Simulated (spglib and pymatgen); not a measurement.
An unreduced description of a crystal follows.

```cif
data_I16Nb6
_chemical_formula_sum 'I16 Nb6'
_space_group_name_H-M_alt 'P 1'
_space_group_IT_number 1
_cell_length_a 29.16616
_cell_length_b 29.16616
_cell_length_c 43.23819
_cell_angle_alpha 171.234
_cell_angle_beta 8.766
_cell_angle_gamma 164.832
loop_
_space_group_symop_operation_xyz
  'x, y, z'
loop_
_atom_site_label
_atom_site_type_symbol
_atom_site_fract_x
_atom_site_fract_y
_atom_site_fract_z
_atom_site_occupancy
I1 I 0.75066 0.07683 0.58636 1
I2 I 0.75568 0.07683 0.17020 1
I3 I 0.73956 0.07683 0.42014 1
I4 I 0.24762 0.07683 0.01159 1
I5 I 0.74458 0.07683 0.00398 1
I6 I 0.73956 0.58489 0.18632 1
I7 I 0.24762 0.07683 0.57875 1
I8 I 0.75066 0.57379 0.99790 1
I9 I 0.75568 0.56877 0.40402 1
I10 I 0.24762 0.07683 0.42899 1
I11 I 0.24762 0.57987 0.00398 1
I12 I 0.24762 0.07683 0.16135 1
I13 I 0.74458 0.57987 0.59244 1
I14 I 0.24762 0.56877 0.17020 1
I15 I 0.24762 0.58489 0.42014 1
I16 I 0.24762 0.57379 0.58636 1
Nb1 Nb 0.85911 0.46534 0.72919 1
Nb2 Nb 0.63613 0.68832 0.86115 1
Nb3 Nb 0.24762 0.68832 0.95217 1
Nb4 Nb 0.24762 0.46534 0.63817 1
Nb5 Nb 0.85911 0.07683 0.63817 1
Nb6 Nb 0.63613 0.07683 0.95217 1
```

Task: Determine the space group and list the independent atoms.

Result: Trigonal, point group -3m, Pearson symbol hR22; the primitive cell holds 22 atoms. Sites, in one of the equivalent choices of origin:

Space group R-3m, hexagonal axes (No. 166); a = b = 7.699 Å, c = 43.238 Å, α = β = 90.00°, γ = 120.00°

| atom | site | symmetry | x | y | z |
|---|---|---|---|---|---|
| Nb | 18h | .m | 0.0743 | 0.5372 | 0.0827 |
| I | 18h | .m | 0.1677 | 0.3354 | 0.1265 |
| I | 18h | .m | 0.3280 | 0.1640 | 0.0471 |
| I | 6c | 3m | 0.0000 | 0.0000 | 0.3662 |
| I | 6c | 3m | 0.0000 | 0.0000 | 0.2164 |

Coordinates from mp-27772 of the Materials Project (computed, not measured). (spglib and pymatgen; tolerance 0.01 Å.)
